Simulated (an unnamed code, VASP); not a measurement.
# Cross-check of TaAgPt (TaAgPt in the AlB2 type) between VASP and the unnamed code

One calculation is typed for both programs; each brings its own data sets. How far apart do they land? The cell is generated by rule, not measured, and may not be a known phase. The cell is taken from a series of runs on this material, whose earlier steps may have relaxed, scaled, displaced or heated it; both programs get it as it stands.

Calculated with the unnamed code; plane waves, with VASP 6.6.1 beside it; PBE.

The structure was built from a prototype and need not be the compound's stable phase.

**1. The starting structure**

The structure is hexagonal, space group P-6m2 (No. 187). The conventional cell has a = 4.572 Å, b = 4.572 Å, c = 2.768 Å, α = 90.00°, β = 90.00°, γ = 120.00°. Nearest to Ta lie 2 Ta at 2.77 Å and 6 Ag at 2.98 Å and 6 Pt at 2.98 Å. Ag has 3 Pt at 2.64 Å and 2 Ag at 2.77 Å and 6 Ta at 2.98 Å nearest. Pt has 3 Ag at 2.64 Å and 2 Pt at 2.77 Å and 6 Ta at 2.98 Å nearest. Farther neighbours are not listed.

**2. The unnamed code: zone-centre phonons, PBE**

The unnamed code runs on its PAW soft_1 files.

Second derivatives magnify differences that forces hide, and they need a tight electronic threshold.

input.yaml

```yaml
crystal:
  lattice:
    - [4.5724661464, 3.4644e-06, 0.0]
    - [-2.2862360734, 3.9598701085, 0.0]
    - [0.0, 0.0, 2.7682543969]
  atoms:
    - { symbol: Ta, position: [0.0, 0.0, 0.0] }
    - { symbol: Ag, position: [0.3333333333, 0.6666666667, 0.5] }
    - { symbol: Pt, position: [0.6666666667, 0.3333333333, 0.5] }
kpoints:
  mp_grid: { grid: [4, 4, 6] }
hamiltonian:
  xc: pbe
  pseudopotentials: { kind: paw, paw: { folder: soft_1 } }
scf:
  occupations: { method: methfessel_paxton, width: 0.2 }
output:
  eigenvalues: true
phonons:
  method: dfpt
  qmesh: [2, 2, 2]
  temperatures: { t_max: 1000, t_step: 50 }
  qpath:
    path:
      - [[0.0, 0.0, 0.0], [0.5, 0.0, 0.0], [0.33333333, 0.33333333, 0.0], [0.0, 0.0, 0.0], [0.0, 0.0, 0.5], [0.5, 0.0, 0.5], [0.33333333, 0.33333333, 0.5], [0.0, 0.0, 0.5]]
      - [[0.5, 0.0, 0.5], [0.5, 0.0, 0.0]]
      - [[0.33333333, 0.33333333, 0.5], [0.33333333, 0.33333333, 0.0]]
    npoints: 10
```

Launch:

```sh
$ dft run input.yaml --threads 4 --pin off --max-ram 12288MiB --backend cpu --events-out ev --progress --plain --runs-dir out
```

Numbers of over 12 decimals in the logs are rounded to 6 here.

What it wrote:

```text
Warning: phonons: the dynamical matrix that this run interpolates holds no multipole term above the dipole-dipole one, and a site of this crystal is no centre of inversion, so its interpolated transverse optical and acoustic branches and sound speeds can stay off near Gamma, and the density of states and the thermodynamics with them. What a run solves at a wave vector of phonons.qpoints, Gamma apart, where the deck admits one, is free of this, and under fd what a larger phonons.supercell samples
Engine: dft, aarch64-unknown-linux-gnu
Pseudopotentials: kind: paw
Pseudopotential: Ta, paw, valence charge 13, recommended cutoff 420 eV (normal), soft_1/Ta.paw
Pseudopotential: Ag, paw, valence charge 19, recommended cutoff 420 eV (normal), soft_1/Ag.paw
Pseudopotential: Pt, paw, valence charge 18, recommended cutoff 420 eV (normal), soft_1/Pt.paw
Functional definition: PBE
  parameter kappa = 0.804
  parameter beta = 0.066725
  exchange = pbe_x(kappa = kappa, mu = beta*pi^2/3)
  correlation = pbe_c(beta = beta)
Crystal: 3 atoms, lattice volume = 50.123 Å³
Basis set: ecut = 420 eV, 963 PW (Γ), exchange–correlation on 64×64×40 points (8 copies of the dense FFT grid, shifted against one another)
Bands: 30, of which v1, the nominal top of the filled ones, is band 25 counted from 1 (24 counted from 0)
Symmetry: 12 space group operations
k-points: 16 of 96 (time reversal used)
Non-local potential: Ta, projectors of the file, l = 0: 3, l = 1: 2, l = 2: 2, l = 3: 1
Non-local potential: Ag, projectors of the file, l = 0: 3, l = 1: 2, l = 2: 2, l = 3: 1
Non-local potential: Pt, projectors of the file, l = 0: 3, l = 1: 2, l = 2: 2, l = 3: 1
PAW form: soft (Blöchl's): semilocal exchange-correlation on the pseudo side does not see the compensation charge
PAW one-centre angular grid: Ta, 590 points (default); XC on 64 Gauss nodes
PAW one-centre angular grid: Ag, 590 points (default); XC on 64 Gauss nodes
PAW one-centre angular grid: Pt, 590 points (default); XC on 64 Gauss nodes
Initial density: superposition of atomic densities (chi_scale 0.1, normalization cell, long waves kept (reshape's long-wave potential 0.00 eV rms))
Initial wavefunctions: pseudopotential atomic-orbital guess
Functional: x = pbe(κ = 0.804, μ = 0.219515), c = pbe(β = 0.066725)
SCF iter   1: F=—  HF=-30056.227177 eV  |F-HF|=—  |Δ(HF+E_count)|=         —  Δρ=2.51e-1  dr2=7.12e1  ethr=3.10e-3  ⟨swp⟩=4.3  Hψ=1567  notcnv=0
preconditioner: auto → none  [metal: Δε(μ)=0.036 eV  Ē_g=5.941 eV  σ=0.200 eV  W_gap=0.15  n_scr=8 (ndim 8)  ℏωp=26.7 eV  f_vac=0.000  D(μ)=3.32/eV (n_scr^D=32)  sad-step TF]
SCF iter   2: F=—  HF=-30053.096809 eV  |F-HF|=—  |Δ(HF+E_count)|=    3.13e0  S|Δr|=    0.00e0  Δρ=1.88e-1  dr2=4.31e1  ethr=3.10e-3  ⟨swp⟩=2.1  Hψ=871  notcnv=0  defer=1
SCF iter   3: F=—  HF=-30049.167724 eV  |F-HF|=—  |Δ(HF+E_count)|=    3.93e0  S|Δr|=    0.00e0  Δρ=4.73e-2  dr2=1.85e0  ethr=3.10e-3  ⟨swp⟩=2.9  Hψ=848  notcnv=0  defer=2
SCF iter   4: F=—  HF=-30048.934434 eV  |F-HF|=—  |Δ(HF+E_count)|=   2.33e-1  S|Δr|=    0.00e0  Δρ=1.65e-2  dr2=2.24e-1  ethr=3.10e-3  ⟨swp⟩=2.0  Hψ=850  notcnv=0  defer=9
SCF iter   5: F=—  HF=-30048.904260 eV  |F-HF|=—  |Δ(HF+E_count)|=   3.02e-2  S|Δr|=    0.00e0  Δρ=4.03e-3  dr2=1.38e-2  ethr=4.47e-4  ⟨swp⟩=2.2  Hψ=696  notcnv=0  defer=9
SCF iter   6: F=—  HF=-30048.902313 eV  |F-HF|=—  |Δ(HF+E_count)|=   1.95e-3  S|Δr|=    0.00e0  Δρ=7.29e-4  dr2=4.19e-4  ethr=2.75e-5  ⟨swp⟩=1.8  Hψ=595  notcnv=0  defer=9
SCF iter   7: F=—  HF=-30048.902179 eV  |F-HF|=—  |Δ(HF+E_count)|=   1.33e-4  S|Δr|=    0.00e0  Δρ=1.75e-4  dr2=1.14e-5  ethr=8.37e-7  ⟨swp⟩=2.1  Hψ=726  notcnv=0  defer=9
SCF iter   8: F=—  HF=-30048.902175 eV  |F-HF|=—  |Δ(HF+E_count)|=   4.52e-6  S|Δr|=    0.00e0  Δρ=3.32e-5  dr2=4.69e-7  ethr=2.28e-8  ⟨swp⟩=2.0  Hψ=717  notcnv=0  defer=9
SCF iter   9: F=—  HF=-30048.902177 eV  |F-HF|=—  |Δ(HF+E_count)|=   2.18e-6  S|Δr|=    0.00e0  Δρ=5.08e-6  dr2=5.70e-9  ethr=9.38e-10  ⟨swp⟩=2.2  Hψ=759  notcnv=0  defer=9
SCF iter  10: F=—  HF=-30048.902177 eV  |F-HF|=—  |Δ(HF+E_count)|=   3.58e-9  S|Δr|=    0.00e0  Δρ=5.55e-7  dr2=1.72e-10  ethr=1.14e-11  ⟨swp⟩=2.1  Hψ=774  notcnv=0  defer=9
SCF iter  11: F=—  HF=-30048.902177 eV  |F-HF|=—  |Δ(HF+E_count)|=  4.37e-11  S|Δr|=    0.00e0  Δρ=1.58e-7  dr2=1.77e-11  ethr=1.00e-12  ⟨swp⟩=8.0  Hψ=2210  notcnv=0
SCF iter  12: F=-30048.902177 eV  HF=-30048.902177 eV  |F-HF|=3.64e-12  |Δ(HF+E_count)|=  3.64e-12  S|Δr|=    0.00e0  Δρ=1.76e-8  dr2=4.65e-14  ethr=1.00e-12  ⟨swp⟩=5.0  Hψ=1852  notcnv=0
SCF 1 converged in 12 iterations: F = -30048.902177 eV  dr2 = 4.65e-14
  greatest PAW one-centre occupation: 1.002 electrons in one spin orbital (limit 2), on the Ag atom at site 1 (counted from 0), in its partial waves of l = 0
Initial density: read from a saved state, or passed on in memory by an earlier SCF of this step, an earlier step, the calling program or the single point that the run made first
iter 1 solved again at ethr=9.07e-9 eV; its pass at ethr=3.10e-3 eV (dr2=4.54e-6 eV) is discarded
SCF iter   1: F=—  HF=-30048.902177 eV  |F-HF|=—  |Δ(HF+E_count)|=         —  Δρ=2.63e-7  dr2=3.63e-11  ethr=9.07e-9  ⟨swp⟩=3.6  Hψ=3000  notcnv=0
eigensolver tolerance schedule: the retry pair's looser diagonalisation over-reported the residual by 124779.87 of it (diagonalisation noise at 0.58 of the residual, at the tolerance the schedule requests for it); recorded, not acted on — ethr = c·dr2/N_el stays at c = 1.0e-1
preconditioner: auto → none  [metal: Δε(μ)=0.115 eV  Ē_g=6.790 eV  σ=0.200 eV  W_gap=0.46  n_scr=8 (ndim 8)  ℏωp=26.7 eV  f_vac=0.000  D(μ)=2.20/eV (n_scr^D=26)]
SCF iter   2: F=—  HF=-30048.902177 eV  |F-HF|=—  |Δ(HF+E_count)|=   1.90e-7  S|Δr|=    0.00e0  Δρ=1.55e-7  dr2=1.63e-11  ethr=1.00e-12  ⟨swp⟩=2.7  Hψ=1071  notcnv=0
SCF iter   3: F=-30048.902177 eV  HF=-30048.902177 eV  |F-HF|=0.00e0  |Δ(HF+E_count)|=  7.28e-12  S|Δr|=    0.00e0  Δρ=9.63e-8  dr2=5.59e-12  ethr=1.00e-12  ⟨swp⟩=3.0  Hψ=1131  notcnv=0
SCF 2 converged in 3 iterations: F = -30048.902177 eV  dr2 = 5.59e-12
phonons: the bands overlap, so this run is a metal and interpolates without the dipole-dipole term. If the crystal is really an insulator or semiconductor, its LO-TO splitting is missing
NSCF: frozen V_eff on 16 k-points
NSCF: frozen V_eff on 40 k-points
DFPT response loops at q = (0, 0, 0) (fractional): preconditioner auto → Kerker (q_TF=auto, 2.727 Å⁻¹) (partly filled bands, converged f_vac=0.000); β = 1.00, the filter's whole step (`scf.mixing.beta` (0.50) is not read by the response loops under this deck's `scf.mixing.preconditioner`; to damp them name `kerker` or `kerker_dos`, under which they read `scf.mixing.beta`, and type it under 1.00, their step now; both keys bind the ground state too); Broyden in place of MSR1
NSCF: frozen V_eff on 80 k-points
DFPT response loops at q = (0, 0, -0.5) (fractional): mixed as the last ones told, above
NSCF: frozen V_eff on 80 k-points
DFPT response loops at q = (0, -0.5, 0) (fractional): mixed as the last ones told, above
NSCF: frozen V_eff on 80 k-points
DFPT response loops at q = (0, -0.5, -0.5) (fractional): mixed as the last ones told, above
SCF converged after 12 iterations
Stability not checked: this state was not tested for a lower state beside it, because cold or Methfessel-Paxton smearing, or corrected tetrahedra, fill the levels in a way that the test cannot read (fill_not_monotonic; see scf.lower_state_search)
Free energy (F): -30048.902177 eV
Harris-Foulkes:  -30048.902177 eV  (|F-HF|=3.64e-12)
Internal energy: -30048.910269 eV  (E = F + TS)
E sigma→0 (E₀):  -30048.904200 eV
Entropy (-TS):   0.008092 eV (2.697 meV/atom)
Fermi energy:    19.828849 eV
--- Per-component energies (eV) ---
  E_band       = -487.435593
  E_kinetic    = 1453.573856
  E_local      = -4330.076430  (includes V_loc(G=0)·N_el)
  E_nonlocal   = 222.234505
  E_hartree    = 1895.767584
  E_xc         = -713.111599
  E_vxc        = -707.136874  (∫ρ·V_xc dr)
  E_paw        = -21741.615567  (= ΣΔE_a)
  E_vpaw       = -917.567412  (= ΣTr[D̂ρ^β])
  E_aug_tail   = 0.001602  (compensation charges beyond the density's cutoff)
  E_ewald      = -6835.684220
  E_smearing   = 0.008092  (= −TS)
  E_closure    = 0.000000  (closes the sum)
  Σ components = -30048.902177   (vs F -30048.902177, Δ=0.00e0)
--- Band table (eV; the first three rows and the last of 16) ---
  k-point 0: bands = [... 21 lower, 17.9603, 18.2093, 18.2093, 18.4857, 18.4857, 23.7146, 23.7146, 24.7887, ... 1 higher]
  k-point 1: bands = [... 21 lower, 17.2965, 17.2965, 19.1299, 19.7812, 19.7812, 22.5513, 22.5513, 24.9077, ... 1 higher]
  k-point 2: bands = [... 21 lower, 16.4502, 17.6974, 21.2208, 21.2208, 21.5275, 21.7047, 21.7047, 25.1064, ... 1 higher]
  k-point 15: bands = [... 21 lower, 18.0058, 18.8568, 19.6356, 20.0751, 20.2339, 21.7796, 22.5328, 24.3223, ... 1 higher]
--- Phonons (Γ-DFPT): 6 representative perturbations + reference (Σ response iterations 18) ---
  ASR residual: 3.978e-5 → 0.000e0 eV/Å²; symmetrization residual: 3.740e-5 eV/Å²
  ASR residual per site (eV/Å²): 1.86e-5 3.98e-5 2.07e-5
  Γ frequencies (cm⁻¹): -48.26 0.00 0.00 0.00 84.19 93.76 93.76 212.11 212.11
--- Phonons (arbitrary-q DFPT): 4 irreducible q on the 2×2×2 mesh ---
  q = [0.0000, 0.0000, 0.0000] (star 1, of the zone-centre solve; hermiticity 5.79e-6, symmetrization 1.46e-7): -48.26 -0.00 0.00 0.00 84.19 93.76 93.76 212.11 212.11
  q = [0.0000, 0.0000, -0.5000] (star 1, 6 solved perturbations in 168 linear systems a pass and spin channel, the states on 40 of 96 k-point pairs; hermiticity 9.50e-7, symmetrization 3.90e-7): -29.12 -29.12 72.62 72.62 117.75 152.65 186.99 206.44 206.44
  q = [0.0000, -0.5000, 0.0000] (star 3, 9 solved perturbations in 324 linear systems a pass and spin channel, the states on 40 of 96 k-point pairs; hermiticity 3.18e-5, symmetrization 6.15e-6): -24.31 39.94 60.73 64.13 92.64 98.85 124.46 200.87 221.83
  q = [0.0000, -0.5000, -0.5000] (star 3, 9 solved perturbations in 324 linear systems a pass and spin channel, the states on 40 of 96 k-point pairs; hermiticity 6.69e-6, symmetrization 3.96e-6): 56.30 65.45 65.95 125.05 165.28 174.13 191.60 194.76 214.73
  sum rule: each row above includes the acoustic sum rule's correction from the zone centre's row sums; it moved no ω² by more than (0.32 cm⁻¹)²
  mesh force constants: q→R imaginary residual 1.59e-17; ASR residual 3.978e-5 → 0.000e0 eV/Å²; symmetrization residual 1.243e-14 eV/Å²
  interpolated dispersion: 93 rows × 9 modes
  density of states and harmonic sums: on the 16×16×22 q-mesh, interpolated from the force constants of a 2×2×2 supercell (no non-analytic term)
  largest difference from the sums on the solved wave vectors: F 2.14e-1 eV, S 2.97e-4 and C_V 8.23e-5 eV/K
  zero-point energy: 0.066377 eV/cell   skipped modes (ω ≤ 0): 91, of them read as no rigid motion or as one in doubt: 88 (1.697e-1 modes/cell left out, lowest -48.26 cm⁻¹)   left out of the sums: 1.89e-2 of the cell's modes: C_V's classical limit lies that fraction below 3 k_B per atom; for a crystal, a wire or a layer, F and S can be off by more, and a phonons.interpolated_qmesh denser along its periods is the remedy for the sampling
```

The job ended after 48 s (4 threads of Arm Neoverse V1, shared host; peak memory 0.57 GiB).

In the SCF lines HF is the Harris–Foulkes energy and dr2 the Hartree energy of the density residual, in eV; the loop may stop once dr2 is under the threshold and the program's other checks hold. Hψ counts applications of the Hamiltonian.

[end of part 1 of 2]

[Lines on the potential files, build, host, timing and source positions are cut from VASP's logs without a mark.]

[Logs are printed without paths, hosts, clocks, repeated set-up lines and the standing remarks that a program may print on its own settings, such as how far it seeks lower states.]

[Hosts, paths, dates, database ids (printed as entryN), source tags and the programs' standing remarks are cut or masked in the printed files.]

[VASP runs that did not converge can be left out without a line of their own.]
